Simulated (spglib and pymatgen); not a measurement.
**Ga$_{2}$SeS: a form to analyse**

```
CELL_PARAMETERS angstrom
      3.72719     0.00000     0.00000
     -1.86359     3.22784     0.00000
      0.00000     0.00000    16.27349
ATOMIC_POSITIONS crystal
  Ga 0.33333 0.66667 0.32274
  Ga 0.66667 0.33333 0.67726
  Ga 0.66667 0.33333 0.82923
  Ga 0.33333 0.66667 0.17077
  Se 0.66667 0.33333 0.39698
  Se 0.33333 0.66667 0.60302
  S  0.33333 0.66667 0.89264
  S  0.66667 0.33333 0.10736
```

Convert this structure to an XYZ file.


```xyz
8
Lattice="3.7272 0.0000 0.0000 -1.8636 3.2278 0.0000 0.0000 0.0000 16.2735" Properties=species:S:1:pos:R:3 pbc="T T T"
Ga     0.0000     2.1519     5.2521
Ga     1.8636     1.0759    11.0214
Ga     1.8636     1.0759    13.4945
Ga     0.0000     2.1519     2.7790
Se     1.8636     1.0759     6.4603
Se     0.0000     2.1519     9.8132
S      0.0000     2.1519    14.5264
S      1.8636     1.0759     1.7471
```

Structure: Materials Project mp-1224822, relaxed with DFT. (spglib and pymatgen; tolerance 0.01 Å.)
